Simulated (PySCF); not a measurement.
Gas-phase reaction: InH + Cl₂ ⇌ InHCl₂

Computed with PySCF (xtb for GFN2) and rigid-rotor harmonic-oscillator thermochemistry at 1 bar. † marks an energy on the PBE0/def2-TZVP geometry and frequencies; other levels use their own. MP2 and CCSD(T) freeze the core. All species are closed-shell singlets. B3LYP is the form with VWN-RPA correlation. In: scalar-relativistic def2 core potential, no spin-orbit coupling. InH, InHCl₂: computed as isolated molecules; such fragments, hydroxides, amides, oligomers or adducts are transient or little studied in the gas. MP2 isn't extrapolated to the basis-set limit; its ΔH°(298 K) is -452.9 kJ in def2-SVP and -424.0 kJ in def2-TZVPP. CCSD(T) isn't extrapolated to the basis-set limit; its ΔH°(298 K) is -418.3 kJ in def2-SVP and -407.1 kJ in def2-TZVPP. The harmonic model lacks anharmonicity and excited electronic states, which grow with temperature; levels with a mode under 35 cm⁻¹ are left out. Soft modes under 120 cm⁻¹ make the harmonic entropy rough for InHCl₂.

```csv
level,"ΔE electronic, kJ","ΔH°(298 K), kJ","ΔS°(298 K), J/K","ΔG°(1400 K), kJ"
B3LYP/def2-TZVP†,-380,-373,-117,-215
BLYP/def2-TZVP†,-355,-349,-117,-191
CCSD(T)/def2-SVP†,-425,-418,-117,-260
CCSD(T)/def2-TZVPP†,-414,-407,-117,-249
GFN2-xTB,-303,-297,-114,-143
HF/def2-TZVP†,-431,-424,-117,-266
MP2/def2-TZVPP†,-431,-424,-117,-266
PBE/def2-SVP,-398,-392,-117,-233
PBE/def2-TZVP†,-382,-376,-117,-218
ωB97M-V/def2-TZVP†,-415,-408,-117,-250
```
ΔH° is lowest at HF/def2-TZVP† and highest at GFN2-xTB. No reference value is set beside these.
